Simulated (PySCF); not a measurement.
Gas-phase reaction: HOI + HOCl ⇌ ICl + H2O2

Computed with PySCF (xtb for GFN2) and rigid-rotor harmonic-oscillator thermochemistry at 1 bar. S°(298 K) at PBE0/def2-TZVP differs from the NASA 1993 table for H2O2 (-8 J/mol/K); whether the harmonic model or the table's entry is off was not settled. † marks an energy on the PBE0/def2-TZVP geometry and frequencies; other levels use their own. MP2 and CCSD(T) freeze the core. All species are closed-shell singlets. B3LYP is the form with VWN-RPA correlation. I: scalar-relativistic def2 core potential, no spin-orbit coupling. No R ln 2 is added for the mirror-image form of H2O2. MP2 isn't extrapolated to the basis-set limit; its ΔH°(298 K) is 7.9 kJ in def2-SVP and 28.8 kJ in def2-TZVPP. CCSD(T) isn't extrapolated to the basis-set limit; its ΔH°(298 K) is -0.3 kJ in def2-SVP and 23.5 kJ in def2-TZVPP. The harmonic model lacks anharmonicity and excited electronic states, which grow with temperature; levels with a mode under 35 cm⁻¹ are left out. Internal rotation in H2O2 is treated as a harmonic vibration of one conformer, which makes the entropy rough. Warning, point group unlike the PBE0 one: H2O2 (GFN2-xTB).

```tsv
level	ΔE electronic, kJ	ΔH°(298 K), kJ	ΔS°(298 K), J/K	ΔG°(800 K), kJ
B3LYP/def2-TZVP†	14	19	-17	32
CCSD(T)/def2-SVP†	-5	0	-17	13
GFN2-xTB	-23	-18	-14	-7
MP2/def2-SVP†	3	8	-17	21
MP2/def2-TZVPP†	24	29	-17	42
PBE/def2-SVP	-6	-1	-16	11
PBE0/def2-QZVP†	12	17	-17	30
PBE0/def2-TZVP	10	14	-17	27
LDA/def2-TZVP†	16	20	-17	33
ωB97X-V/def2-TZVP†	12	17	-17	30
```
ΔH° is lowest at GFN2-xTB and highest at MP2/def2-TZVPP†. No reference value is set beside these.
